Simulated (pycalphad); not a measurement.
# Phase fractions of Al-10.32Zr (at.%)

CALPHAD calculation (pycalphad, COST 507 light-alloy database (1999)), 1 atm. These are 1990s assessments: newer ones move some temperatures and phases. Phase fractions are per mole of atoms. Kinetics are ignored, which matters at the lower temperatures.

| T (K) | LIQUID | AL3ZR | FCC_A1 |
|---|---|---|---|
| 1775 | 1.000 | - | - |
| 1700 | 0.838 | 0.162 | - |
| 1625 | 0.739 | 0.261 | - |
| 1550 | 0.682 | 0.318 | - |
| 1475 | 0.647 | 0.353 | - |
| 1400 | 0.625 | 0.375 | - |
| 1325 | 0.610 | 0.390 | - |
| 1250 | 0.601 | 0.399 | - |
| 1175 | 0.595 | 0.405 | - |
| 1100 | 0.591 | 0.409 | - |
| 1025 | 0.589 | 0.411 | - |
| 950 | 0.588 | 0.412 | - |
| 875 | - | 0.412 | 0.588 |
| 800 | - | 0.412 | 0.588 |
| 725 | - | 0.413 | 0.587 |
| 650 | - | 0.413 | 0.587 |
| 575 | - | 0.413 | 0.587 |
| 500 | - | 0.413 | 0.587 |

Database names, with the compositions (at.%) that they take in these runs: AL3ZR: Al 75 Zr 25. FCC_A1 is fcc.
